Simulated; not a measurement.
# Mg on Cu(110): change of the work function

Wanted: Δφ(θ) for Mg/Cu(110), starting from the hollow site.

Program: an electronic-structure code. Level of theory: plane-wave DFT, PBE, built-in PAW. Results are calculated unless marked as measured.

## (1) Starting point

The cell holds 4 atoms: 4 Cu. Its edges and angles: a = 3.610 Å, b = 2.553 Å, c = 21.829 Å, α = 90.0°, β = 90.0°, γ = 90.0°. Vacuum lies along c.

## (2) The clean slab

The bare slab comes first, as the zero from which every change is counted. The two lowest layers are held at bulk places and the upper ones relax. The dipole correction removes the false field that a one-sided slab makes across the periodic vacuum, so each face gets a flat vacuum level of its own.

input.yaml

```yaml
crystal:
  lattice:
    - [3.61, 0.0, 0.0]
    - [0.0, 2.5526554801, 0.0]
    - [0.0, 0.0, 21.8289832201]
  atoms:
    - { symbol: Cu, position: [0.5, 0.5, 0.412295887] }
    - { symbol: Cu, position: [0.0, 0.0, 0.4707652957] }
    - { symbol: Cu, position: [0.5, 0.5, 0.5292347043] }
    - { symbol: Cu, position: [0.0, 0.0, 0.587704113] }
kpoints:
  mp_grid: { grid: [12, 12, 1] }
hamiltonian:
  xc: pbe
scf:
  occupations: { method: fermi_dirac, width: 0.1 }
  convergence: { dr2_threshold: 1.0e-08 }
efield:
  axis: 3
  dipole_correction: true
  ramp_position: 0.97
  ramp_width: 0.06
relax:
  f_tol: 0.02
  max_steps: 60
  constraints: [{ sites: [0, 1] }]
output:
  write_potential: true
  write_density: true
  volumetric_format: npy
```

The run is started by

```bash
dft run input.yaml --threads 4 --pin off --max-ram 16384MiB --backend cpu --events-out ev --progress --plain --runs-dir out
```

Numbers of over 12 decimals in the logs are rounded to 6 here.

What it wrote:

```text
Engine: dft, aarch64-unknown-linux-gnu
Pseudopotentials: kind: paw
Pseudopotential: Cu, paw, valence charge 19, recommended cutoff 420 eV (normal), Cu.paw
Functional definition: PBE
  parameter kappa = 0.804
  parameter beta = 0.066725
  exchange = pbe_x(kappa = kappa, mu = beta*pi^2/3)
  correlation = pbe_c(beta = beta)
Crystal: 4 atoms, lattice volume = 201.156 Å³
Basis set: ecut = 420 eV, 3941 PW (Γ), exchange–correlation on 50×36×300 points (8 copies of the dense FFT grid, shifted against one another)
Bands: 46, of which v1, the nominal top of the filled ones, is band 38 counted from 1 (37 counted from 0)
Symmetry: 4 space group operations
k-points: 49 of 144
Non-local potential: Cu, projectors of the file, l = 0: 3, l = 1: 2, l = 2: 3, l = 3: 1
PAW form: soft (Blöchl's): semilocal exchange-correlation on the pseudo side does not see the compensation charge
PAW one-centre angular grid: Cu, 590 points (default); XC on 64 Gauss nodes
Initial density: superposition of atomic densities (neutral atoms: chi_scale 0, normalization atom), corrected by the library's trained network
Initial wavefunctions: pseudopotential atomic-orbital guess
Functional: x = pbe(κ = 0.804, μ = 0.219515), c = pbe(β = 0.066725)
SCF iter   1: F=—  HF=-26498.839620 eV  |F-HF|=—  |Δ(HF+E_count)|=         —  Δρ=1.83e-3  dr2=3.89e-2  ethr=1.77e-3  p=0.000 e·Å  D=1.06e-13 V/Å  ΔV_dip=-0.00 eV  dr2_dipole=1.81e-9  V_vac-E_F(+/−)=4.30/4.30 eV  ⟨swp⟩=8.6  Hψ=10023  notcnv=0  defer=21
efield: sawtooth ramp at fractional position 0.9700 (set: `efield.ramp_position`, or a place that a band, a saddle search or an elastic batch's reference lends), width 0.0600; the density the first Hamiltonian is built on has a dipole p = 0.000 e·Å; the dipole correction subtracts the counter field D = 1.06e-13 V/Å, which shifts the + side's vacuum level by -0.00 eV against the − side's; the planar-averaged density in the ramp window peaks in size at 2.8e-6 e/Å³
preconditioner: auto → LDOS  [metal: Δε(μ)=0.026 eV  Ē_g=7.341 eV  σ=0.100 eV  W_gap=0.07  n_scr=38 (ndim 8)  ℏωp=17.4 eV  f_vac=0.693  D(μ)=1.55/eV (n_scr^D=8)  β→1.0]
SCF iter   2: F=—  HF=-26498.849870 eV  |F-HF|=—  |Δ(HF+E_count)|=   1.03e-2  Δρ=4.30e-3  dr2=2.76e-2  ethr=5.11e-5  p=0.000 e·Å  D=3.40e-5 V/Å  ΔV_dip=-0.00 eV  dr2_dipole=5.64e-8  V_vac-E_F(+/−)=4.39/4.39 eV  ⟨swp⟩=2.1  Hψ=4075  notcnv=0  defer=70
SCF iter   3: F=—  HF=-26498.844260 eV  |F-HF|=—  |Δ(HF+E_count)|=   5.61e-3  Δρ=8.28e-4  dr2=2.23e-3  ethr=3.63e-5  p=0.000 e·Å  D=1.32e-5 V/Å  ΔV_dip=-0.00 eV  dr2_dipole=4.16e-9  V_vac-E_F(+/−)=4.39/4.39 eV  ⟨swp⟩=2.1  Hψ=2910  notcnv=0  defer=70
SCF iter   4: F=—  HF=-26498.844465 eV  |F-HF|=—  |Δ(HF+E_count)|=   2.05e-4  Δρ=7.03e-4  dr2=8.80e-4  ethr=2.94e-6  p=0.000 e·Å  D=1.59e-5 V/Å  ΔV_dip=-0.00 eV  dr2_dipole=8.09e-10  V_vac-E_F(+/−)=4.38/4.38 eV  ⟨swp⟩=2.0  Hψ=3327  notcnv=0  defer=70
SCF iter   5: F=—  HF=-26498.844446 eV  |F-HF|=—  |Δ(HF+E_count)|=   1.91e-5  Δρ=3.29e-4  dr2=1.36e-4  ethr=1.16e-6  p=0.000 e·Å  D=8.78e-6 V/Å  ΔV_dip=-0.00 eV  dr2_dipole=4.02e-9  V_vac-E_F(+/−)=4.40/4.40 eV  ⟨swp⟩=2.0  Hψ=3374  notcnv=0  defer=70
SCF iter   6: F=—  HF=-26498.844437 eV  |F-HF|=—  |Δ(HF+E_count)|=   9.29e-6  Δρ=1.60e-4  dr2=3.83e-5  ethr=1.79e-7  p=0.000 e·Å  D=8.06e-6 V/Å  ΔV_dip=-0.00 eV  dr2_dipole=3.90e-10  V_vac-E_F(+/−)=4.40/4.40 eV  ⟨swp⟩=2.0  Hψ=3190  notcnv=0  defer=70
SCF iter   7: F=—  HF=-26498.844451 eV  |F-HF|=—  |Δ(HF+E_count)|=   1.37e-5  Δρ=3.90e-5  dr2=3.52e-6  ethr=5.04e-8  p=0.000 e·Å  D=5.05e-6 V/Å  ΔV_dip=-0.00 eV  dr2_dipole=8.10e-10  V_vac-E_F(+/−)=4.40/4.40 eV  ⟨swp⟩=2.0  Hψ=3148  notcnv=0  defer=70
SCF iter   8: F=—  HF=-26498.844410 eV  |F-HF|=—  |Δ(HF+E_count)|=   4.11e-5  Δρ=2.98e-5  dr2=1.11e-6  ethr=4.63e-9  p=0.000 e·Å  D=4.46e-6 V/Å  ΔV_dip=-0.00 eV  dr2_dipole=1.52e-9  V_vac-E_F(+/−)=4.41/4.41 eV  ⟨swp⟩=2.1  Hψ=3322  notcnv=0  defer=70
SCF iter   9: F=—  HF=-26498.844409 eV  |F-HF|=—  |Δ(HF+E_count)|=   5.06e-7  Δρ=6.35e-6  dr2=4.66e-8  ethr=1.46e-9  p=0.000 e·Å  D=3.61e-8 V/Å  ΔV_dip=-0.00 eV  dr2_dipole=3.83e-10  V_vac-E_F(+/−)=4.41/4.41 eV  ⟨swp⟩=2.0  Hψ=3183  notcnv=0  defer=70
SCF iter  10: F=—  HF=-26498.844410 eV  |F-HF|=—  |Δ(HF+E_count)|=   6.09e-7  Δρ=7.32e-6  dr2=7.28e-8  ethr=1.32e-11  p=0.000 e·Å  D=1.52e-6 V/Å  ΔV_dip=-0.00 eV  dr2_dipole=1.45e-10  V_vac-E_F(+/−)=4.41/4.41 eV  ⟨swp⟩=9.8  Hψ=15612  notcnv=0
SCF iter  11: F=—  HF=-26498.844410 eV  |F-HF|=—  |Δ(HF+E_count)|=   3.21e-8  Δρ=4.38e-6  dr2=2.56e-8  ethr=6.13e-11  p=-0.000 e·Å  D=-3.92e-7 V/Å  ΔV_dip=0.00 eV  dr2_dipole=9.38e-11  V_vac-E_F(+/−)=4.41/4.41 eV  ⟨swp⟩=2.0  Hψ=3419  notcnv=0  defer=61
SCF iter  12: F=-26498.844410 eV  HF=-26498.844410 eV  |F-HF|=4.57e-9  |Δ(HF+E_count)|=   3.61e-8  Δρ=7.69e-7  dr2=8.91e-10  ethr=1.32e-11  p=0.000 e·Å  D=9.59e-8 V/Å  ΔV_dip=-0.00 eV  dr2_dipole=1.50e-12  V_vac-E_F(+/−)=4.41/4.41 eV  ⟨swp⟩=8.8  Hψ=13776  notcnv=0
SCF 1 converged in 12 iterations: F = -26498.844410 eV  dr2 = 8.91e-10
  greatest PAW one-centre occupation: 1.000 electrons in one spin orbital (limit 2), on the Cu atom at site 0 (counted from 0), in its partial waves of l = 0
relax step   1: F+E_penalty+E_count = -26498.84440968 eV  Δ(F+E_penalty+E_count) = +0.000e0 eV  max|allowed force component| = 4.337e-1 eV/Å  Δτ_max = 0.0000 Å  (12 SCF iters, accepted)
Initial density: handed on by an earlier stage of this run
Initial wavefunctions: those handed on with the density
iter 1 solved again at ethr=2.74e-6 eV; its pass at ethr=3.10e-3 eV (dr2=2.08e-3 eV) is discarded
SCF iter   1: F=—  HF=-26498.856507 eV  |F-HF|=—  |Δ(HF+E_count)|=         —  Δρ=1.47e-3  dr2=2.03e-3  ethr=2.74e-6  p=0.000 e·Å  D=2.87e-7 V/Å  ΔV_dip=-0.00 eV  dr2_dipole=7.89e-6  V_vac-E_F(+/−)=4.41/4.41 eV  ⟨swp⟩=2.4  Hψ=7328  notcnv=0  defer=69
efield: sawtooth ramp at fractional position 0.9700 (set: `efield.ramp_position`, or a place that a band, a saddle search or an elastic batch's reference lends), width 0.0600; the density the first Hamiltonian is built on has a dipole p = 0.000 e·Å; the dipole correction subtracts the counter field D = 2.87e-7 V/Å, which shifts the + side's vacuum level by -0.00 eV against the − side's; the planar-averaged density in the ramp window peaks in size at 3.4e-6 e/Å³
preconditioner: auto → LDOS  [metal: Δε(μ)=0.060 eV  Ē_g=7.457 eV  σ=0.100 eV  W_gap=0.15  n_scr=38 (ndim 8)  ℏωp=17.4 eV  f_vac=0.692  D(μ)=1.63/eV (n_scr^D=8)  β→1.0]
[...]
SCF iter   6: F=—  HF=-26498.855709 eV  |F-HF|=—  |Δ(HF+E_count)|=   6.74e-7  Δρ=1.18e-5  dr2=4.45e-7  ethr=1.14e-8  p=-0.000 e·Å  D=-4.32e-5 V/Å  ΔV_dip=0.00 eV  dr2_dipole=9.52e-8  V_vac-E_F(+/−)=4.42/4.41 eV  ⟨swp⟩=2.0  Hψ=3175  notcnv=0  defer=69
SCF iter   7: F=—  HF=-26498.855710 eV  |F-HF|=—  |Δ(HF+E_count)|=   8.10e-7  Δρ=1.42e-5  dr2=2.37e-7  ethr=5.86e-10  p=-0.000 e·Å  D=-2.57e-5 V/Å  ΔV_dip=0.00 eV  dr2_dipole=4.48e-10  V_vac-E_F(+/−)=4.41/4.41 eV  ⟨swp⟩=3.6  Hψ=4531  notcnv=0  defer=69
SCF iter   8: F=—  HF=-26498.855710 eV  |F-HF|=—  |Δ(HF+E_count)|=   6.54e-8  Δρ=3.90e-6  dr2=2.56e-8  ethr=3.11e-10  p=-0.000 e·Å  D=-1.95e-5 V/Å  ΔV_dip=0.00 eV  dr2_dipole=2.48e-11  V_vac-E_F(+/−)=4.41/4.41 eV  ⟨swp⟩=2.0  Hψ=3159  notcnv=0  defer=69
SCF iter   9: F=-26498.855710 eV  HF=-26498.855710 eV  |F-HF|=7.00e-9  |Δ(HF+E_count)|=   5.23e-8  Δρ=1.91e-6  dr2=7.75e-9  ethr=1.32e-11  p=-0.000 e·Å  D=-1.52e-5 V/Å  ΔV_dip=0.00 eV  dr2_dipole=1.50e-10  V_vac-E_F(+/−)=4.41/4.41 eV  ⟨swp⟩=9.0  Hψ=14755  notcnv=0
SCF 2 converged in 9 iterations: F = -26498.855710 eV  dr2 = 7.75e-9
relax step   2: F+E_penalty+E_count = -26498.85571010 eV  Δ(F+E_penalty+E_count) = -1.130e-2 eV  max|allowed force component| = 3.031e-1 eV/Å  Δτ_max = 0.0205 Å  (9 SCF iters, accepted)
SCF iter   1: F=—  HF=-26498.870325 eV  |F-HF|=—  |Δ(HF+E_count)|=         —  Δρ=3.28e-3  dr2=1.04e-2  ethr=1.38e-4  p=-0.000 e·Å  D=-1.53e-5 V/Å  ΔV_dip=0.00 eV  dr2_dipole=6.45e-5  V_vac-E_F(+/−)=4.42/4.42 eV  ⟨swp⟩=4.6  Hψ=5913  notcnv=0  defer=69
efield: sawtooth ramp at fractional position 0.9700 (set: `efield.ramp_position`, or a place that a band, a saddle search or an elastic batch's reference lends), width 0.0600; the density the first Hamiltonian is built on has a dipole p = -0.000 e·Å; the dipole correction subtracts the counter field D = -1.53e-5 V/Å, which shifts the + side's vacuum level by +0.00 eV against the − side's; the planar-averaged density in the ramp window peaks in size at 5.0e-6 e/Å³
preconditioner: auto → LDOS  [metal: Δε(μ)=0.062 eV  Ē_g=7.466 eV  σ=0.100 eV  W_gap=0.15  n_scr=38 (ndim 8)  ℏωp=17.4 eV  f_vac=0.693  D(μ)=1.60/eV (n_scr^D=8)  β→1.0]
SCF iter   2: F=—  HF=-26498.867857 eV  |F-HF|=—  |Δ(HF+E_count)|=   2.47e-3  Δρ=2.53e-3  dr2=9.92e-3  ethr=1.36e-5  p=-0.001 e·Å  D=-6.25e-4 V/Å  ΔV_dip=0.01 eV  dr2_dipole=2.97e-4  V_vac-E_F(+/−)=4.46/4.44 eV  ⟨swp⟩=2.0  Hψ=4766  notcnv=0  defer=67
SCF iter   3: F=—  HF=-26498.868105 eV  |F-HF|=—  |Δ(HF+E_count)|=   2.49e-4  Δρ=2.95e-3  dr2=1.06e-2  ethr=1.31e-5  p=0.001 e·Å  D=4.83e-4 V/Å  ΔV_dip=-0.01 eV  dr2_dipole=3.94e-5  V_vac-E_F(+/−)=4.42/4.43 eV  ⟨swp⟩=2.0  Hψ=4201  notcnv=0  defer=67
SCF iter   4: F=—  HF=-26498.866901 eV  |F-HF|=—  |Δ(HF+E_count)|=   1.20e-3  Δρ=1.88e-3  dr2=4.37e-3  ethr=1.31e-5  p=0.000 e·Å  D=2.41e-4 V/Å  ΔV_dip=-0.01 eV  dr2_dipole=1.68e-5  V_vac-E_F(+/−)=4.42/4.43 eV  ⟨swp⟩=1.0  Hψ=2189  notcnv=0  defer=67
SCF iter   5: F=—  HF=-26498.866139 eV  |F-HF|=—  |Δ(HF+E_count)|=   7.61e-4  Δρ=4.79e-4  dr2=2.67e-4  ethr=5.75e-6  p=-0.000 e·Å  D=-1.94e-4 V/Å  ΔV_dip=0.00 eV  dr2_dipole=4.24e-7  V_vac-E_F(+/−)=4.43/4.43 eV  ⟨swp⟩=2.0  Hψ=3232  notcnv=0  defer=67
SCF iter   6: F=—  HF=-26498.866075 eV  |F-HF|=—  |Δ(HF+E_count)|=   6.42e-5  Δρ=6.53e-5  dr2=7.23e-6  ethr=3.51e-7  p=-0.000 e·Å  D=-2.68e-4 V/Å  ΔV_dip=0.01 eV  dr2_dipole=2.93e-7  V_vac-E_F(+/−)=4.43/4.43 eV  ⟨swp⟩=2.0  Hψ=3246  notcnv=0  defer=67
SCF iter   7: F=—  HF=-26498.866019 eV  |F-HF|=—  |Δ(HF+E_count)|=   5.56e-5  Δρ=3.49e-5  dr2=2.80e-6  ethr=9.52e-9  p=-0.000 e·Å  D=-3.00e-4 V/Å  ΔV_dip=0.01 eV  dr2_dipole=3.05e-7  V_vac-E_F(+/−)=4.43/4.43 eV  ⟨swp⟩=2.0  Hψ=3994  notcnv=0  defer=67
SCF iter   8: F=—  HF=-26498.866020 eV  |F-HF|=—  |Δ(HF+E_count)|=   3.36e-7  Δρ=3.28e-5  dr2=1.56e-6  ethr=3.69e-9  p=-0.000 e·Å  D=-3.00e-4 V/Å  ΔV_dip=0.01 eV  dr2_dipole=7.27e-8  V_vac-E_F(+/−)=4.43/4.43 eV  ⟨swp⟩=2.0  Hψ=3106  notcnv=0  defer=67
SCF iter   9: F=—  HF=-26498.866020 eV  |F-HF|=—  |Δ(HF+E_count)|=   3.69e-8  Δρ=5.54e-6  dr2=1.37e-7  ethr=2.06e-9  p=-0.000 e·Å  D=-3.03e-4 V/Å  ΔV_dip=0.01 eV  dr2_dipole=2.28e-8  V_vac-E_F(+/−)=4.43/4.43 eV  ⟨swp⟩=2.0  Hψ=3035  notcnv=0  defer=67
SCF iter  10: F=-26498.866020 eV  HF=-26498.866020 eV  |F-HF|=6.27e-8  |Δ(HF+E_count)|=   1.36e-7  Δρ=1.68e-6  dr2=5.92e-9  ethr=1.32e-11  p=-0.000 e·Å  D=-3.04e-4 V/Å  ΔV_dip=0.01 eV  dr2_dipole=2.60e-10  V_vac-E_F(+/−)=4.43/4.43 eV  ⟨swp⟩=7.9  Hψ=15803  notcnv=0
SCF 3 converged in 10 iterations: F = -26498.866020 eV  dr2 = 5.92e-9
relax step   3: F+E_penalty+E_count = -26498.86601991 eV  Δ(F+E_penalty+E_count) = -1.031e-2 eV  max|allowed force component| = 6.178e-3 eV/Å  Δτ_max = 0.0556 Å  (10 SCF iters, accepted)
NSCF: frozen V_eff on 49 k-points
the search or the solves at the SCF's close seem to have found levels that the self-consistency loop had missed (the run counts 1). By its estimate they hold under 1e-12 electrons; where the run keeps them, the occupations were computed again with them
WARN: The input density's exchange-correlation potential varies sharply where the density is thin. Do not read a vacuum level from v_tot or v_xc, or from such a field of the output density. On a cell that repeats whose density bears no net charge and no dipole along the vacuum's axis use v_es (v_loc + v_h of the components); under efield.dipole_correction with no amplitude use v_es + v_field, which holds any external [...]
SCF converged after 10 iterations
Free energy (F): -26498.866020 eV
Harris-Foulkes:  -26498.866020 eV  (|F-HF|=6.27e-8)
Internal energy: -26498.813342 eV  (E = F + TS)
E sigma→0 (E₀):  -26498.839681 eV
Entropy (-TS):   -0.052678 eV (-13.170 meV/atom)
Fermi energy:    0.599702 eV
Dipole field:    D = -0.000325 V/Å  (p = -0.000362 e·Å, saw-weighted, corrected)
Work function:   Φ+ = 4.4340 eV   Φ− = 4.4269 eV
Levels:          The Fermi level and band energies are counted from a zero that moves with the ramp; work functions are not
--- Per-component energies (eV) ---
  E_band       = -2645.086871
  E_kinetic    = 1197.356169
  E_local      = -139158.538289  (includes V_loc(G=0)·N_el)
  E_nonlocal   = 1570.109886
  E_hartree    = 68014.072616
  E_xc         = -353.452587
  E_vxc        = -455.672866  (∫ρ·V_xc dr)
  E_paw        = -6661.783575  (= ΣΔE_a)
  E_vpaw       = -1826.478682  (= ΣTr[D̂ρ^β])
  E_aug_tail   = 0.001113  (compensation charges beyond the density's cutoff)
  E_efield     = 0.000000  (sawtooth field / dipole correction)
  E_vefield    = 0.000260  (∫n·V_field dr)
  E_ewald      = 48893.421326
  E_smearing   = -0.052678  (= −TS)
  E_closure    = 0.000000  (closes the sum)
  Σ components = -26498.866020   (vs F -26498.866020, Δ=0.00e0)
--- Forces (eV/Å), atoms counted from 1 ---
  atom   1  Cu     0.00000000     0.00000000     0.39489467
  atom   2  Cu     0.00000000     0.00000000    -0.39547061
  atom   3  Cu     0.00000000     0.00000000     0.00617840
  atom   4  Cu     0.00000000     0.00000000    -0.00556464
  max |Σ_I F_I| component: 3.78e-5 eV/Å
--- Band table (eV; the first three rows and the last of 49) ---
  k-point 0: bands = [... 34 lower, -1.1118, -0.9747, -0.9585, -0.7847, -0.0266, 2.7061, 3.7012, 4.5938, ... 4 higher]
  k-point 1: bands = [... 34 lower, -1.0342, -1.0075, -0.8924, -0.8681, 0.1231, 2.8767, 4.0118, 4.7516, ... 4 higher]
  k-point 2: bands = [... 34 lower, -1.0976, -1.0026, -0.9500, -0.8175, 0.5503, 3.3665, 4.8493, 5.2218, ... 4 higher]
  k-point 48: bands = [... 34 lower, -0.8274, -0.7855, 1.2466, 1.2826, 4.3491, 4.4451, 4.8089, 4.8495, ... 4 higher]
--- Relaxed structure (3 steps of the walk, 3 accepted, 0 SCFs on fresh bases) ---
  F+E_penalty+E_count = -26498.86601991 eV   max|allowed force component| = 6.178e-3 eV/Å
  atoms:
    - { symbol: Cu, position: [0.5, 0.5, 0.412296] }
    - { symbol: Cu, position: [0.0, 0.0, 0.4707652957] }
    - { symbol: Cu, position: [0.5, 0.5, 0.532718] }
    - { symbol: Cu, position: [0.0, 0.0, 0.586149] }
```

Run time: 36 s. Hardware: 4 threads of Arm Neoverse V1, shared host; peak memory 0.69 GiB; 2.4 min of CPU time.

Step by step:

```
step  energy less that of the first step (eV)  largest force component (eV/Å)
   1                                   0.0000                          0.4337
   2                                  -0.0113                          0.3031
   3                                  -0.0216                          0.0062
```

The run keeps the 4 symmetry operations that it works with, so distortions that break them were not tested.

The atoms that moved most (Å):

```
atom     dx     dy      dz  length
 Cu3  0.000  0.000   0.076   0.076
 Cu4  0.000  0.000  -0.034   0.034
```

The relaxed structure:

```xyz
4
Lattice="3.6100 0.0000 0.0000 0.0000 2.5527 0.0000 0.0000 0.0000 21.8290" Properties=species:S:1:pos:R:3
Cu    1.8050    1.2763    9.0000
Cu    0.0000    0.0000   10.2763
Cu    1.8050    1.2763   11.6287
Cu    0.0000    0.0000   12.7950
```

Numbers from this step:

```
energy at zero smearing   : -26498.8397 eV
work function, upper face : 4.434 eV
dipole along the normal   : -3.62e-4 e·Å
```

Running mean over 1.276 Å of the planar mean; the ramp of the sawtooth is left out. The electron's electrostatic potential energy less the Fermi level by z:

z (Å), electron's electrostatic potential energy less the Fermi level (eV) and a bar from the least value:
```
        3       4.43 ##############################
        4       4.43 ##############################
        5       4.43 ##############################
        6       4.40 ##############################
        7       4.17 #############################
        8       0.97 #######################
        9      -7.52 #####
       10      -8.65 ##
       11      -8.19 ###
       12      -9.65 
       13      -6.67 ######
       14       2.39 ##########################
       15       4.28 ##############################
       16       4.42 ##############################
       17       4.43 ##############################
       18       4.43 ##############################
```

The relaxation took 3 steps and lowered the energy by 0.022 eV; the largest force on the free atoms ends at 0.0062 eV/Å.

The work function of the upper face is 4.43 eV.

(Continued in part 2 of 4.)

[Logs are printed without paths, hosts, clocks, repeated set-up lines and the standing remarks that a program may print on its own settings, such as how far it seeks lower states.]

[Hosts, paths, dates, database ids (printed as entryN), source tags and the programs' standing remarks are cut or masked in the printed files.]

[Maps of the electrostatic potential energy from the program leave out the sawtooth potential of an applied field or a dipole correction, so their vacuum need not be flat; planar profiles and work functions include it.]
